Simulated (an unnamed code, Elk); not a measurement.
# Dielectric function and optical constants of CuAgS2 (model structure), part 2 of 3

Aim: the dielectric function of CuAgS2 (model structure), and the optical constants that follow from it. The cell was made here by substitution or stacking, whether or not such a phase is known. It was built so: All O replaced by S in the C2/m structure of CuAgO2. The cell is first relaxed with the unnamed code.

Elk 11.2.3 (patched build); DFT, LDA, all-electron APW+lo, Dirac cores, scalar-relativistic bands, independent-particle optical response without local fields.

So far: The starting structure; Relaxation.

## (3) Ground state

First the ground state: is it a metal or has it a gap?

This step: DFT, LDA, all-electron APW+lo, Dirac cores, scalar-relativistic bands, ground state (Elk 11.2.3 (patched build)).

Contents of elk.in:

```
tasks
  0
  120

xctype
  3

nempty
  14

lorbcnd
  .true.

rgkmax
  7.0

swidth
  0.0018375

maxscl
  100

epsengy
  1e-05

sppath
  './'

avec
  6.639025680839 -3.149725068575 -0.141374215780
  6.639025680839 3.149725068575 -0.141374215780
  -4.223371355668 0.000000000000 10.701227399299

atoms
  3
  'Ag.in'
  1
  0.000000000000 0.000000000000 0.000000000000   0.000 0.000 0.000
  'Cu.in'
  1
  0.500000000000 0.500000000000 0.500000000000   0.000 0.000 0.000
  'S.in'
  2
  0.825326956000 0.825326956000 0.269979058200   0.000 0.000 0.000
  0.174673044000 0.174673044000 0.730020941800   0.000 0.000 0.000

ngridk
  7 7 4

vkloff
  0.0500 0.1500 0.2500
```

The run is started by

```
$ OMP_NUM_THREADS=2 elk
```

Numbers of over 12 decimals in the logs are rounded to 6 here.

Log:

```text
┌─────────────────────────┐
│ Elk code version 11.2.3 │
└─────────────────────────┘

All units are atomic (Hartree, Bohr, etc.)

┌─────────────────────────────────────────────────┐
│ Ground-state run starting from atomic densities │
└─────────────────────────────────────────────────┘

Lattice vectors :
   6.639025681      -3.149725069     -0.1413742158
   6.639025681       3.149725069     -0.1413742158
  -4.223371356       0.000000000       10.70122740

Reciprocal lattice vectors :
  0.4772113941     -0.9974180556      0.1883373614
  0.4772113941      0.9974180556      0.1883373614
  0.1260890626E-01 -0.1264154414E-18  0.5921224888

Unit cell volume      :    443.7877435
Brillouin zone volume :   0.5589388556

Muffin-tin inner radius fraction :   0.1000000000E-01

Nuclei treated as point charges

Species : 1 (Ag)
 parameters loaded from : Ag.in
 name : silver
 nuclear charge    :   -47.00000000
 electronic charge :    47.00000000
 atomic mass :    196631.6998
 muffin-tin radius :    2.548391090
 number of radial points in muffin-tin :    597
 inner part over the whole radius :   0.9926825169E-02
 number on inner part of muffin-tin    :    425
 approximate nuclear radius :   0.8648227117E-04
 number of mesh points to nuclear radius :    213
 atomic positions (lattice), magnetic fields (Cartesian) :
  1 :   0.00000000  0.00000000  0.00000000    0.00000000  0.00000000  0.00000000

Species : 2 (Cu)
 parameters loaded from : Cu.in
 name : copper
 nuclear charge    :   -29.00000000
 electronic charge :    29.00000000
 atomic mass :    115837.2717
 muffin-tin radius :    2.159980730
 number of radial points in muffin-tin :    497
 inner part over the whole radius :   0.9889252557E-02
 number on inner part of muffin-tin    :    350
 approximate nuclear radius :   0.7406004541E-04
 number of mesh points to nuclear radius :    170
 atomic positions (lattice), magnetic fields (Cartesian) :
  1 :   0.50000000  0.50000000  0.50000000    0.00000000  0.00000000  0.00000000

Species : 3 (S)
 parameters loaded from : S.in
 name : sulphur
 nuclear charge    :   -16.00000000
 electronic charge :    16.00000000
 atomic mass :    58450.91931
 muffin-tin radius :    1.940680517
 number of radial points in muffin-tin :    397
 inner part over the whole radius :   0.9698382771E-02
 number on inner part of muffin-tin    :    276
 approximate nuclear radius :   0.6195814986E-04
 number of mesh points to nuclear radius :    127
 atomic positions (lattice), magnetic fields (Cartesian) :
  1 :  -0.17467304 -0.17467304  0.26997906    0.00000000  0.00000000  0.00000000
  2 :   0.17467304  0.17467304 -0.26997906    0.00000000  0.00000000  0.00000000

Total number of atoms per unit cell :    4
Total muffin-tin volume :    172.7690641
 ratio of muffin-tin to unit cell volume :   0.3893056233

Spin treatment :
 spin-unpolarised

Number of Bravais lattice symmetries :    4
Number of crystal symmetries         :    4
Crystal has inversion symmetry
Real symmetric eigensolver will be used

k-point grid :      7     7     4
k-point offset :   0.5000000000E-01  0.1500000000      0.2500000000
k-point set is reduced with full crystal symmetry group
Total number of k-points :      196

Muffin-tin radius times maximum |G+k| :    7.000000000
 using average radius
Maximum |G+k| for APW functions       :    3.259705566
Maximum (1/2)|G+k|²                   :    5.312840189
Maximum |G| for potential and density :    12.00000000
Constant for pseudocharge density :    8
 order of it for each species :   15  15  15
 order of it for pair densities of each species (exact exchange by exxq0 0: 15) :   14  10   7
Radial integration step length :    1

G-vector grid sizes :     30    30    45
Number of G-vectors :    12885

Maximum angular momentum used for
 APW functions            :    8
 outer part of muffin-tin :    6
 inner part of muffin-tin :    2

Total nuclear charge    :   -108.0000000
Total core charge       :    60.00000000
Total valence charge    :    48.00000000
Total excess charge     :    0.000000000
Total electronic charge :    108.0000000

Effective Wigner radius, rₛ :   0.9936214987

Number of empty states         :     56
Total number of valence states :     81
Total number of core states    :     60

Conduction state local-orbitals added automatically
Third-order local-orbitals added for an l without core states : F
Total number of local-orbitals :    241

Exchange-correlation functional :      3     0     0
 Perdew-Wang/Ceperley-Alder, Phys. Rev. B 45, 13244 (1992)
 gradient requirement :    0
 local density approximation (LDA)

Smearing type :    3
 Fermi-Dirac
Smearing width :   0.1837500000E-02
Effective electronic temperature (K) :    580.2366081

Mixing type :    3
 Broyden mixing, J. Phys. A: Math. Gen. 17, L317 (1984)

Kohn-Sham potential initialised from atomic data

┌──────────────────────────────┐
│ Self-consistent loop started │
└──────────────────────────────┘

┌─────────────────┐
│ Loop number : 1 │
└─────────────────┘

Energies :
 Fermi                       :     0.154392
 sum of occupied eigenvalues :     -4577.1200679530
 electron kinetic            :      8018.6235924729
 core electron kinetic       :      7624.6366297805
 Coulomb                     :     -15522.559698569
 Coulomb potential           :     -12278.620131178
 nuclear-nuclear             :     -959.78724303951
 electron-nuclear            :     -16869.668356497
 Hartree                     :      2306.8959009681
 Madelung                    :     -9383.2496329795
 xc potential                :     -317.12352924787
 exchange                    :     -247.54694295826
 correlation                 :     -9.500091
 electron entropic           :    -0.21454764641421E-03
 total energy                :     -7760.9833543638

Density of states at Fermi energy :    17.99966640
 (states/Hartree/unit cell)

Estimated indirect band gap :   0.5293358982E-03
 from k-point 186 to k-point 60
Estimated direct band gap   :   0.1982367269E-01
 at k-point 60

Charges :
 core                        :    60.00000000
 valence                     :    48.00000000
 interstitial                :    7.395221691
 muffin-tins (core leakage)
  species : 1 (Ag)
   atom 1                    :    45.71786961     ( -0.5308603885E-05)
  species : 2 (Cu)
   atom 1                    :    26.78219205     (  0.7024246001E-03)
  species : 3 (S)
   atom 1                    :    14.05235833     (  0.3980828832E-03)
   atom 2                    :    14.05235833     (  0.3980828832E-03)
 total in muffin-tins        :    100.6047783
 total calculated charge     :    107.9991840
 total charge                :    108.0000000
 error                       :   0.8159807693E-03

┌─────────────────┐
│ Loop number : 2 │
└─────────────────┘

Energies :
 Fermi                       :     0.151599
 sum of occupied eigenvalues :     -4577.3200278491
 electron kinetic            :      8020.1016164580
 core electron kinetic       :      7624.9884163269
 Coulomb                     :     -15523.693610479
 Coulomb potential           :     -12277.945747273
 nuclear-nuclear             :     -959.78724303951
 electron-nuclear            :     -16872.612397447
 Hartree                     :      2308.7060300077
 Madelung                    :     -9384.7207368425
 xc potential                :     -319.47589703378
 exchange                    :     -247.64380038422
 correlation                 :     -9.502779
 electron entropic           :    -0.22313522529045E-03
 total energy                :     -7760.7387966370

Density of states at Fermi energy :    19.06272922
 (states/Hartree/unit cell)

Estimated indirect band gap :   0.1169323721E-02
 from k-point 49 to k-point 43
Estimated direct band gap   :   0.2038246514E-01
 at k-point 133

Charges :
 core                        :    60.00000000
 valence                     :    48.00000000
 interstitial                :    7.359530081
 muffin-tins (core leakage)
  species : 1 (Ag)
   atom 1                    :    45.70328614     ( -0.5308605342E-05)
  species : 2 (Cu)
   atom 1                    :    26.87610033     (  0.6966905760E-03)
  species : 3 (S)
   atom 1                    :    14.03054172     (  0.3983310870E-03)
   atom 2                    :    14.03054172     (  0.3983310870E-03)
 total in muffin-tins        :    100.6404699
 total calculated charge     :    107.9992009
 total charge                :    108.0000000
 error                       :   0.7991416490E-03

RMS change in Kohn-Sham potential (target) :   0.4722871376     (  0.1000000000E-05)
Absolute change in total energy (target)   :   0.2445577268     (  0.1000000000E-04)

[... 16 loops left out ...]

┌──────────────────┐
│ Loop number : 19 │
└──────────────────┘

Energies :
 Fermi                       :     0.229624
 sum of occupied eigenvalues :     -4571.3228809756
 electron kinetic            :      8035.5733660918
 core electron kinetic       :      7625.0289706908
 Coulomb                     :     -15538.076353127
 Coulomb potential           :     -12264.559773318
 nuclear-nuclear             :     -959.78724303951
 electron-nuclear            :     -16914.847468837
 Hartree                     :      2336.5583587497
 Madelung                    :     -9405.7964664678
 xc potential                :     -342.33647374932
 exchange                    :     -248.89607592511
 correlation                 :     -9.537090
 electron entropic           :    -0.29101246920587E-03
 total energy                :     -7760.9364439573

Density of states at Fermi energy :    26.11700041
 (states/Hartree/unit cell)

Estimated indirect band gap :   0.1263325792E-02
 from k-point 135 to k-point 133
Estimated direct band gap   :   0.1209982726E-01
 at k-point 155

Charges :
 core                        :    60.00000000
 valence                     :    48.00000000
 interstitial                :    6.943311712
 muffin-tins (core leakage)
  species : 1 (Ag)
   atom 1                    :    45.89301851     ( -0.5308692948E-05)
  species : 2 (Cu)
   atom 1                    :    27.80664791     (  0.6241430561E-03)
  species : 3 (S)
   atom 1                    :    13.67851093     (  0.3916773201E-03)
   atom 2                    :    13.67851093     (  0.3916773201E-03)
 total in muffin-tins        :    101.0566883
 total calculated charge     :    107.9993068
 total charge                :    108.0000000
 error                       :   0.6931552740E-03

RMS change in Kohn-Sham potential (target) :   0.4742801985E-07 (  0.1000000000E-05)
Absolute change in total energy (target)   :   0.7599705896E-05 (  0.1000000000E-04)

Convergence targets achieved

┌──────────────────┐
│ Loop number : 20 │
└──────────────────┘

Energies :
 Fermi                       :     0.229624
 sum of occupied eigenvalues :     -4571.3228810616
 electron kinetic            :      8035.5733663556
 core electron kinetic       :      7625.0289713278
 Coulomb                     :     -15538.076353346
 Coulomb potential           :     -12264.559773619
 nuclear-nuclear             :     -959.78724303951
 electron-nuclear            :     -16914.847469000
 Hartree                     :      2336.5583586937
 Madelung                    :     -9405.7964665369
 xc potential                :     -342.33647379874
 exchange                    :     -248.89607591510
 correlation                 :     -9.537090
 electron entropic           :    -0.29101245464937E-03
 total energy                :     -7760.9364439025

Density of states at Fermi energy :    26.11699884
 (states/Hartree/unit cell)

Estimated indirect band gap :   0.1263326530E-02
 from k-point 135 to k-point 133
Estimated direct band gap   :   0.1209982861E-01
 at k-point 155

Charges :
 core                        :    60.00000000
 valence                     :    48.00000000
 interstitial                :    6.943311702
 muffin-tins (core leakage)
  species : 1 (Ag)
   atom 1                    :    45.89301856     ( -0.5308691339E-05)
  species : 2 (Cu)
   atom 1                    :    27.80664786     (  0.6241430535E-03)
  species : 3 (S)
   atom 1                    :    13.67851094     (  0.3916773111E-03)
   atom 2                    :    13.67851094     (  0.3916773111E-03)
 total in muffin-tins        :    101.0566883
 total calculated charge     :    107.9993068
 total charge                :    108.0000000
 error                       :   0.6931552850E-03

┌──────────────────────────────┐
│ Self-consistent loop stopped │
└──────────────────────────────┘

Warning : core states of species 2 leak from the muffin-tin :   0.6241430535E-03

Warning : core states of species 3 leak from the muffin-tin :   0.3916773111E-03

Wrote STATE.OUT
```

Read-outs, printed or worked out from the files:

```
total energy           : -7761 Ha
Fermi energy           : 6.248 eV
DOS at the Fermi level : 0.9598 states/eV/cell
```

There are states at the Fermi level within the smearing, so the occupations stay smeared and the carriers get a Drude term.

## (4) Independent particles

The spectrum is a sum over vertical transitions between filled and empty bands at the fixed density, so many empty bands are needed.

This step: DFT, LDA, all-electron APW+lo, Dirac cores, scalar-relativistic bands, independent-particle optical response without local fields (Elk 11.2.3 (patched build)).

elk.in: that of step 3 with these lines changed.

```diff
@@ -1,4 +1,11 @@
 tasks
-  0
-  120
+  121
+
+optcomp
+  1 1
+  2 2
+  3 3
+
+intraband
+  .true.
 
@@ -17,9 +24,7 @@
 swidth
-  0.0018375
+  0.0073499
 
-maxscl
-  100
-
-epsengy
-  1e-05
+wplot
+  400 100 0
+  0.0 0.73499
```

The run is started by

```
$ OMP_NUM_THREADS=2 elk
```

Log:

```text
┌─────────────────────────────────┐
│ Elk code version 11.2.3 started │
└─────────────────────────────────┘

┌────────────────────┐
│ Current task : 121 │
└────────────────────┘
Info(checkmt): changed muffin-tin radius of species 1 (Ag) from   2.6000 to   2.5484
Info(checkmt): changed muffin-tin radius of species 2 (Cu) from   2.4000 to   2.1600
Info(checkmt): changed muffin-tin radius of species 3 (S) from   2.2000 to   1.9407

Info(dielectric):
 dielectric tensor written to EPSILON_ij.OUT
 optical conductivity written to SIGMA_ij.OUT
 plasma frequency written to PLASMA_ij.OUT
 for components
  i = 1, j = 1
  i = 2, j = 2
  i = 3, j = 3

┌──────────────────┐
│ Elk code stopped │
└──────────────────┘
```

Read-outs, printed or worked out from the files:

```
Drude plasma energy, first axis : 2.695 eV
```

(Part 2 of 3 ends here.)

[Machine, clock and banner lines and Python warnings are left out of the logs.]

[Logs are printed without paths, hosts, clocks, repeated set-up lines and the standing remarks that a program may print on its own settings, such as how far it seeks lower states.]

[Hosts, paths, dates, database ids (printed as entryN), source tags and the programs' standing remarks are cut or masked in the printed files.]
